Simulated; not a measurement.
**Habitual settings against a tight run: Cs2TlAuCl6 (P1, 10 atoms in the cell)**

Self-consistent single point.

```
CELL_PARAMETERS angstrom
      0.00000     5.40022     5.40022
      5.40022     0.00000     5.40022
      5.40022     5.40022     0.00000
ATOMIC_POSITIONS crystal
  Cs 0.74799 0.75205 0.75035
  Cs 0.25154 0.25120 0.24714
  Tl 0.00033 0.00106 0.99559
  Au 0.50024 0.49683 0.50389
  Cl 0.74696 0.25624 0.25861
  Cl 0.25712 0.74317 0.74470
  Cl 0.25659 0.74026 0.26124
  Cl 0.74371 0.25561 0.73761
  Cl 0.25682 0.25930 0.74229
  Cl 0.73869 0.74427 0.25858
```

Method: PBEsol, default PAW files made with PBE (plane waves).

Base settings: basis.ecutwfc = 420 eV; kpoints.mp_grid.grid = 3 3 3; hamiltonian.xc = pbesol; hamiltonian.pseudopotentials = {kind: paw} (the program's default PAW files); scf.occupations.method = fermi_dirac; scf.occupations.width = 0.1 eV.

Tight run (finer mesh or higher cutoff; not a proven limit): basis.ecutwfc: 420 eV → 590 eV; kpoints.mp_grid.grid: 3 3 3 → 5 5 5; scf.convergence.dr2_threshold: default (1e-07 eV) → 1e-09 eV. It gave Fermi level (on the code's own zero) 3.93 eV; pressure -2.18 GPa; largest force (vector length) 0.235 eV/Å.

Quick runs, as changes from the base:
- A: the base itself
- B: basis.ecutwfc: 420 eV → 210 eV; kpoints.mp_grid.grid: 3 3 3 → 2 2 2; kpoints.mp_grid.shift: default → 0.5 0.5 0.5
- C: basis.ecutwfc: 420 eV → 250 eV; kpoints.mp_grid.grid: 3 3 3 → 1 1 1; scf.occupations.method: fermi_dirac → cold; scf.occupations.width: 0.1 eV → 0.2 eV; scf.convergence.dr2_threshold: default (1e-07 eV) → 0.0001 eV
- D: kpoints.mp_grid.grid: 3 3 3 → 4 4 4; scf.convergence.dr2_threshold: default (1e-07 eV) → 0.001 eV

Energies are extrapolated to zero smearing width, which holds to low order in the width alone.

The count of work is k-points × plane waves × bands × iterations; it is no time. 

Pressures in the table are the program's without its Pulay estimate, at a fixed set of plane waves; the tight run's value above holds the estimate.

The starting cell comes from a database of computed structures (which also holds hypothetical and non-ambient phases and stackings), without a prior relaxation at this level. Its atoms were displaced at random from the sites of space group no. 225. The run gives no clean gap (levels at the Fermi energy touch, overlap or are partly filled at this smearing), which alone does not show that the compound is a metal.

```tsv
run	energy less tight (meV/atom)	pressure less tight (GPa)	largest miss in a force vector (eV/Å)	count of work / tight
A	-1.3	-0.01	0.129	0.095
B	1182.5	-30.24	0.109	0.013
C	580.4	-5.87	0.435	0.0047
D	-0.5	-0.02	0.016	0.21
```

Among the runs at the tight run's level, the energy misses run from 0.5 to 1182.5 meV/atom.

Left out of this page: 2 runs of the series outside the window shown, repeating another row's setting, or not comparable.

Keys are those of the program.
